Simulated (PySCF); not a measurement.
Gas-phase reaction: SnBr4 + 4 IBr ⇌ SnI4 + 4 Br2

Energies from PySCF, thermal terms from the rigid-rotor harmonic-oscillator model, ideal gas at 1 bar. † marks an energy on the PBE0/def2-TZVP geometry and frequencies. MP2 freezes the core. All species are closed-shell singlets. I, Sn: scalar-relativistic def2 core potential, no spin-orbit coupling. Br: all electrons, no relativistic terms. MP2 isn't extrapolated to the basis-set limit.

PBE/def2-TZVP† gives ΔH°(298 K) = 153 kJ.

Problem. What do ωB97M-V/def2-TZVP†, BLYP/def2-TZVP†, MP2/def2-TZVPP† give?

Solution. ωB97M-V/def2-TZVP†: 168 kJ; BLYP/def2-TZVP†: 160 kJ; MP2/def2-TZVPP†: 150 kJ. For scale, ΔH°(298 K) is 153 kJ at this level, 168 kJ at ωB97M-V/def2-TZVP†, and runs from 52 to 194 kJ over the 17 levels computed.
